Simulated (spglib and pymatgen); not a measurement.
```cif
data_Ge16Yb20
_chemical_formula_sum 'Yb20 Ge16'
_space_group_name_H-M_alt 'Pnma'
_space_group_IT_number 62
_space_group_name_Hall '-P 2ac 2n'
_cell_length_a 7.49619
_cell_length_b 15.51624
_cell_length_c 7.86746
_cell_angle_alpha 90.000
_cell_angle_beta 90.000
_cell_angle_gamma 90.000
loop_
_atom_site_label
_atom_site_type_symbol
_atom_site_symmetry_multiplicity
_atom_site_Wyckoff_symbol
_atom_site_fract_x
_atom_site_fract_y
_atom_site_fract_z
_atom_site_occupancy
Yb1 Yb 8 d 0.17831 0.12232 0.67684 1
Yb2 Yb 8 d 0.02194 0.09753 0.17910 1
Yb3 Yb 4 c 0.35111 0.25000 0.00837 1
Ge1 Ge 8 d 0.14981 0.53822 0.47405 1
Ge2 Ge 4 c 0.02811 0.75000 0.10236 1
Ge3 Ge 4 c 0.23896 0.25000 0.37242 1
```

### Question
Do the factor-group analysis of the Γ-point phonons.

### Answer
Point group mmm, 36 atoms in the primitive cell, 108 modes. Γ = 15Ag + 12B1g + 15B2g + 12B3g + 12Au + 15B1u + 12B2u + 15B3u. Acoustic: B1u + B2u + B3u. IR active: 14B1u + 11B2u + 14B3u. Raman active: 15Ag + 12B1g + 15B2g + 12B3g. Silent: 12Au. (Labels as in phonopy's character tables, standard setting.)

### Question
Which tensor components does the point group allow?

### Answer
```
Property                                                                               Result
------------------------  -------------------------------------------------------------------
Point group                                                                               mmm
Centre of inversion                                                                       yes
Chiral (Sohncke) group                                                                     no
Spontaneous polarisation                                                            forbidden
Dielectric tensor                                       3 independent; non-zero ε11, ε22, ε33
Piezoelectric tensor                                                                 all zero
Elastic tensor            9 independent; non-zero C11, C12, C13, C22, C23, C33, C44, C55, C66
```

(Cartesian frame: a along x, b in the xy plane; Voigt indices.)

Structure: Materials Project mp-21300, relaxed with DFT. By spglib and pymatgen, symprec 0.01 Å.
